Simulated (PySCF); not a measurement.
Gas-phase reaction: BF₃ + BH₂ = BH₂F + BF₂

Method: PySCF energies (xtb for GFN2) plus ideal-gas RRHO corrections (1 bar). † marks an energy on the PBE0/def2-TZVP geometry and frequencies; other levels use their own. MP2 freezes the core. 6-31G* has spherical d functions here. Open shells (unrestricted): BH₂ (multiplicity 2), BF₂ (multiplicity 2); the rest are closed-shell singlets. GFN2 has no spin-polarisation term. B3LYP is the form with VWN-RPA correlation. BH₂F: computed as isolated molecules; such fragments, hydroxides, amides, oligomers or adducts are transient or little studied in the gas. MP2 isn't extrapolated to the basis-set limit.

```tsv
level	ΔH°(298 K), kJ
B3LYP/6-31G*	5
BLYP/def2-TZVP†	[?]
GFN2-xTB	-35
M06-2X/def2-TZVP†	2
MP2/def2-SVP†	[?]
MP2/def2-TZVPP†	[?]
PBE/def2-SVP	-7
PBE/def2-TZVP†	-11
PBE0/def2-QZVP†	[?]
PBE0/def2-SVP†	5
```

Question: Complete the blanks.

Answer: 
- BLYP/def2-TZVP†, ΔH°(298 K), kJ: -12
- MP2/def2-SVP†, ΔH°(298 K), kJ: 12
- MP2/def2-TZVPP†, ΔH°(298 K), kJ: 5
- PBE0/def2-QZVP†, ΔH°(298 K), kJ: -1
